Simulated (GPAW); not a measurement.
Worked example: self-consistent single point of Si (R-3m, 2 atoms in the cell) in GPAW.

Level of theory: PBEsol, GPAW PAW datasets PBEsol (made by gpaw-setup) (plane waves; GPAW).

```xyz
2
Lattice="0.0000 2.7074 2.7074 2.7074 0.0000 2.7074 2.7074 2.7074 0.0000" Properties=species:S:1:pos:R:3 pbc="T T T"
Si     0.0289     0.0289     0.0289
Si     1.3537     1.3537     1.3537
```

Reference input (self-consistent single point, DFT PBEsol, plane waves, GPAW PAW datasets PBEsol (made by gpaw-setup)): mode = pw; ecut = 600 eV; xc = PBEsol; kpts = 5 5 5; mesh shift (steps) = 0 0 0; occupations.name = fermi-dirac; occupations.width = 0.01 eV; nbands = -8; convergence.forces = 0.001 eV/Å; convergence.bands = -6; symmetry.symmorphic = false; symmetry.tolerance = 0.0005. This run's input differs from it in these lines:

```diff
@@ -14,3 +14,3 @@
             xc='PBEsol',
-            kpts=(5, 5, 5),
+            kpts={'size': (14, 14, 14), 'gamma': True},
             occupations={'name': 'fermi-dirac', 'width': 0.01},
```

Output, abridged:

```
     iter     time        total  log10-change:
                         energy   eigst   dens  force
iter:   1 --:--:--   -11.603424   +0.65
iter:   2 --:--:--   -11.590689   -0.98  -0.79
iter:   3 --:--:--   -11.495904   -1.61  -0.81
iter:   4 --:--:--   -11.459733   -3.01  -1.31
iter:   5 --:--:--   -11.463643   -3.13  -1.59
iter:   6 --:--:--   -11.460064c  -3.74  -1.80
iter:   7 --:--:--   -11.460061c  -5.76  -3.02
iter:   8 --:--:--   -11.460078c  -6.08  -2.98
iter:   9 --:--:--   -11.460077c  -7.49c -3.62
iter:  10 --:--:--   -11.460077c  -8.85c -4.08c
iter:  11 --:--:--   -11.460077c  -8.25c -4.14c -3.06c
Converged after 11 iterations.

Dipole moment: (-3.409119, -3.409119, -3.409119) |e|*Ang

Energy contributions relative to reference atoms: (reference = -15743.393420)

Kinetic:        +16.350157
Potential:      -14.373828
External:        +0.000000
XC:             -13.411483
Entropy (-ST):   -0.000000
Local:           -0.024923
SIC:             +0.000000
--------------------------
Free energy:    -11.460077
Extrapolated:   -11.460077

Showing only first 2 kpts
 Kpt  Band  Eigenvalues  Occupancy
  0     2      5.49125    2.00000
  0     3      5.49125    2.00000
  0     4      7.78627    0.00000
  0     5      7.78627    0.00000

  1     2      4.59375    2.00000
  1     3      5.18978    2.00000
  1     4      8.05704    0.00000
  1     5      8.11737    0.00000

Fermi level: 5.63178

Gap: 0.291 eV
Transition (v -> c):
   [... lines left out ...]
Direct/indirect transitions are different
Direct gap: 2.295 eV
Transition at: (s=0, k=0, n=3, [0.00, 0.00, 0.00])
Energy (eV): -11.460077

Forces in eV/Ang:
  0 Si   -0.42844   -0.42844   -0.42844
  1 Si    0.42844    0.42844    0.42844

Stress tensor:
    -0.008499    -0.008096    -0.008096
    -0.008096    -0.008499    -0.008096
    -0.008096    -0.008096    -0.008499
Stress (GPa, Voigt): [-1.3617 -1.3617 -1.3617 -1.2971 -1.2971 -1.2971]
```

The run converged in 11 iterations. GPAW prints stress with tension positive. Against the reference run the free energy drops by 34.7 meV/atom, the pressure goes from 1.60 to 1.36 GPa, the largest force goes from 0.753 to 0.742 eV/Å and the gap on the mesh hardly changes (0.294 to 0.291 eV).

The starting cell has typed, rounded lattice constants, without a prior relaxation at this level. Its lattice was rescaled by up to half a per cent. One atom was moved a little off its site on purpose.

Cost on one core of a shared machine: roughly 70 s.
